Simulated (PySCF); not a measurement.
Gas-phase reaction: 2 SiHF + H = SiH2F2 + SiH

Method: PySCF energies (xtb for GFN2) plus ideal-gas RRHO corrections (1 bar). † marks an energy on the PBE0/def2-TZVP geometry and frequencies; other levels use their own. MP2 and CCSD(T) freeze the core. 6-31G* has spherical d functions here. Open shells (unrestricted): H (multiplicity 2), SiH (multiplicity 2, electronic degeneracy 4); the rest are closed-shell singlets. GFN2 has no spin-polarisation term. Spin-orbit splitting is ignored; it lowers the true energy and changes the entropy of SiH. B3LYP is the form with VWN-RPA correlation. SiHF: computed as isolated molecules; such fragments, hydroxides, amides, oligomers or adducts are transient or little studied in the gas. MP2 isn't extrapolated to the basis-set limit; its ΔH°(298 K) is -307.9 kJ in def2-SVP and -314.1 kJ in def2-TZVPP. CCSD(T) isn't extrapolated to the basis-set limit; its ΔH°(298 K) is -303.1 kJ in def2-SVP and -314.9 kJ in def2-TZVPP. The harmonic model lacks anharmonicity and excited electronic states, which grow with temperature; levels with a mode under 35 cm⁻¹ are left out.

| level | ΔE electronic, kJ | ΔH°(298 K), kJ | ΔS°(298 K), J/K | ΔG°(1800 K), kJ |
|---|---|---|---|---|
| B3LYP/6-31G* | -334 | -311 | -132 | -63 |
| BLYP/def2-TZVP† | -306 | -284 | -132 | -37 |
| CCSD(T)/def2-SVP† | -325 | -303 | -132 | -56 |
| GFN2-xTB | -330 | -312 | -127 | -79 |
| HF/def2-TZVP† | -341 | -319 | -132 | -72 |
| M06-2X/def2-TZVP† | -332 | -309 | -132 | -62 |
| MP2/def2-SVP† | -330 | -308 | -132 | -61 |
| MP2/def2-TZVPP† | -336 | -314 | -132 | -67 |
| PBE/def2-TZVP† | -312 | -290 | -132 | -43 |
| PBE0/def2-QZVP† | -334 | -312 | -132 | -65 |
| PBE0/def2-TZVP | -335 | -313 | -132 | -66 |
ΔH° is lowest at HF/def2-TZVP† and highest at BLYP/def2-TZVP†. No reference value is set beside these.
